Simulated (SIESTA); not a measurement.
What a tighter setting buys: MeshCutoff, a (001) slab of Hf (cut from a parent of space group no. 194; 4 atoms in the cell)

```yaml
crystal:
  lattice:
    - [3.18216, 0.00000, 0.00000]
    - [-1.59108, 2.75583, 0.00000]
    - [0.00000, 0.00000, 17.67890]
  atoms:
    - { symbol: Hf, position: [0.01132, 0.02503, 0.71817] }
    - { symbol: Hf, position: [0.97040, 0.97636, 0.42546] }
    - { symbol: Hf, position: [0.37985, 0.67161, 0.28015] }
    - { symbol: Hf, position: [0.63843, 0.32699, 0.57623] }
```

Level of theory: GGA PBE, numerical atomic orbitals TZP, PseudoDojo PBE standard norm-conserving potentials (rewritten from UPF to PSML) (SIESTA).

Base settings: XC.functional = GGA; XC.authors = PBE; potentials = PseudoDojo PBE standard; PAO.BasisSize = TZP; PAO.EnergyShift = 0.005 Ry; MeshCutoff = 300 Ry; kgrid.MonkhorstPack = 10 10 1; OccupationFunction = MP; OccupationMPOrder = 0; ElectronicTemperature = 100 meV.

Misses are taken against the tightest run, 800 Ry (838 Ry used), which need not be fully converged itself. The energy is the free energy per atom.

Core times come from one kind of shared machine and are given to one figure; runs under 30 s give none.

The starting cell was generated: these elements placed on a structure prototype, without a prior relaxation; it need not be a known phase or ordering of this composition. The slab is cut from that crystal, and its faces are unrelaxed. Its atoms were displaced at random. Values carry the incompleteness of an atom-centred basis.

| MeshCutoff | energy less reference (meV/atom) | core time / reference (rough) |
|---|---|---|
| 75 Ry (81 Ry used) | -36.53 | – |
| 100 Ry (103 Ry used) | -18.77 | – |
| 150 Ry (183 Ry used) | -3.60 | 0.2 |
| 200 Ry (210 Ry used) | -3.20 | 0.2 |
| 250 Ry (287 Ry used) | -0.95 | 0.3 |
| 300 Ry (326 Ry used) | -0.87 | 0.3 |
| 400 Ry (413 Ry used) | -0.29 | 0.4 |
| 600 Ry (645 Ry used) | -0.01 | 0.9 |
| 800 Ry (838 Ry used) | 0.00 | 1 |

Coarsest setting among those run that, with all tighter ones, holds the energy within 10 meV/atom of the reference: 150 Ry (183 Ry used), off by 3.6 meV/atom; it needs about 0.2 of the reference's time.

Coarsest setting among those run that, with all tighter ones, holds the energy within 2 meV/atom of the reference: 250 Ry (287 Ry used), off by 0.95 meV/atom; it needs about 0.3 of the reference's time.

The step from 200 Ry (210 Ry used) to 600 Ry (645 Ry used): it takes the miss in the energy from 3.2 to 0.01 meV/atom, for roughly 4 times the time.
